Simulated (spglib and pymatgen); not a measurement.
Li₂MoO₃ structure problem

```
CELL_PARAMETERS angstrom
      2.57977    -4.20187     0.00000
      2.57977     4.20187     0.00000
     -1.63522     0.00000     4.96161
ATOMIC_POSITIONS crystal
  Li 0.33813 0.66187 0.50000
  Li 0.66187 0.33813 0.50000
  Li 0.00000 0.00000 0.50000
  Li 0.50000 0.50000 0.00000
  Mo 0.85822 0.14178 0.00000
  Mo 0.14178 0.85822 0.00000
  O  0.92879 0.58301 0.22390
  O  0.07121 0.41699 0.77610
  O  0.41699 0.07121 0.77610
  O  0.58301 0.92879 0.22390
  O  0.25912 0.25912 0.27128
  O  0.74088 0.74088 0.72872
```

Q: Compute the reciprocal basis b1, b2, b3 (a_i·b_j = 2π δ_ij).

A: rows in 1/Å:
```
 1.2178  -0.7477   0.4013
 1.2178   0.7477   0.4013
 0.0000   0.0000   1.2664
```

Zone volume 2.306 Å⁻³.

Q: How many irreducible k-points remain of a Γ-centred 5×5×5 mesh, with time reversal?

A: 39 of 125.

The structure is the DFT-relaxed one (GGA, GGA+U or r2SCAN) of Materials Project entry mp-35975. By spglib and pymatgen, symprec 0.01 Å.
